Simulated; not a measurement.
System: sum formula ZrOBr, net charge 0, doublet state. The spin state was set by rule; other spins were not relaxed. 
Geometry from a B3LYP-D3(BJ)/def2-TZVP optimisation:
```
Zr
O 1 1.7341
Br 1 2.5281 2 110.16
```
Charge 0, spin multiplicity 2.

Wanted: vertical ionisation energy (to the singlet state of charge +1; each state is the SCF solution reached for its spin; for the singlet T1 is 0.028), in eV. Valence correlation only, unless marked. UHF or UKS for open shells. No spin-orbit coupling. Frozen are the shells of the preceding noble gas and the d and f shells that filled before the atom's block. In def2 rows, elements after Kr have scalar-relativistic effective core potentials. CBS(X,Y): correlation extrapolated as X^-3; Hartree-Fock from the larger set. [CCSD(T)-MP2]/basis is that difference in the basis named.

| level | program | vertical ionisation energy (eV) | minus last row |
|---|---|---|---|
| HF/def2-QZVPPD | unnamed code | 7.04 | -0.01 |
| B3LYP/def2-TZVPD | unnamed code | 7.39 | 0.34 |
| BHLYP/def2-TZVPD | unnamed code | 7.40 | 0.35 |
| wB97M-V/def2-TZVPD | unnamed code | 7.27 | 0.22 |
| B2PLYP/def2-TZVPD | unnamed code | 7.09 | 0.04 |
| SCS-MP2/def2-TZVPPD | unnamed code | 6.74 | -0.31 |
| RI-MP2/CBS(def2-TZVPPD,def2-QZVPPD)+[CCSD(T)-MP2]/def2-TZVPPD | unnamed code | 7.05 | 0.00 |
